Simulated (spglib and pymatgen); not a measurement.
**Nd3AlNiS7: a form to analyse**

Nd3AlNiS7: hexagonal, a = 10.0149 Å, b = 10.0149 Å, c = 6.0214 Å, α = 90.00°, β = 90.00°, γ = 120.00°.

Question: Compute d for (-2 3 1) and (-2 1 1) and their interplanar angle.

Answer: d(-2 3 1) = 2.879 Å, d(-2 1 1) = 3.850 Å, angle between normals 41.6°; both lie in the zone [102].

Question: Give the spacings of the planes (100) and (1 -2 2) and the angle between them.

Answer: d(100) = 8.673 Å, d(1 -2 2) = 2.580 Å, angle between normals 90.0°; both lie in the zone [0 -1 -1].

Question: Compute d for (-2 0 3) and (1 1 -1) and their interplanar angle.

Answer: d(-2 0 3) = 1.821 Å, d(1 1 -1) = 3.850 Å, angle between normals 149.3°; both lie in the zone [-3 1 -2].

Structure: Materials Project mp-975614, relaxed with DFT. (spglib and pymatgen; tolerance 0.01 Å.)
